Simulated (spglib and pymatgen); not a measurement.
# LaSb2Au in P4/nmm

Space group P4/nmm, origin choice 1 (No. 129); a = b = 4.455 Å, c = 10.672 Å, α = β = γ = 90.00°

```tsv
atom	site	symmetry	x	y	z
La	2c	4mm	0.0000	0.5000	0.2557
Sb	2b	-4m2	0.5000	0.5000	0.5000
Sb	2c	4mm	0.5000	0.0000	0.1665
Au	2a	-4m2	0.0000	0.0000	0.0000
```

### Question
Decompose the zone-centre vibrations into irreducible representations and say which are IR or Raman active.

### Answer
Point group 4/mmm, 8 atoms in the primitive cell, 24 modes. Γ = 2A1g + 2B1g + 4Eg + 4A2u + 4Eu. Acoustic: A2u + Eu. IR active: 3A2u + 3Eu. Raman active: 2A1g + 2B1g + 4Eg. Silent: none. (Labels as in phonopy's character tables, standard setting.)

Structure: Materials Project mp-644143, relaxed with DFT. By spglib and pymatgen, symprec 0.01 Å.
